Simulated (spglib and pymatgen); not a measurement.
## Pm3Cd in P6₃/mmc

Space group P6₃/mmc (No. 194); a = b = 7.1288 Å, c = 5.5267 Å, α = β = 90.00°, γ = 120.00°

| atom | site | symmetry | x | y | z |
|---|---|---|---|---|---|
| Pm | 6h | mm2 | 0.1753 | 0.3507 | 0.2500 |
| Cd | 2d | -6m2 | 0.6667 | 0.3333 | 0.2500 |

Task: Do the factor-group analysis of the Γ-point phonons.

Result: Point group 6/mmm, 8 atoms in the primitive cell, 24 modes. Γ = A1g + A2g + 2B1g + E1g + 3E2g + 2A2u + B1u + B2u + 3E1u + E2u. Acoustic: A2u + E1u. IR active: A2u + 2E1u. Raman active: A1g + E1g + 3E2g. Silent: A2g + 2B1g + B1u + B2u + E2u. (Labels as in phonopy's character tables, standard setting.)

The structure is the DFT-relaxed one (GGA, GGA+U or r2SCAN) of Materials Project entry mp-1186498. Worked out with spglib and pymatgen to 0.01 Å.
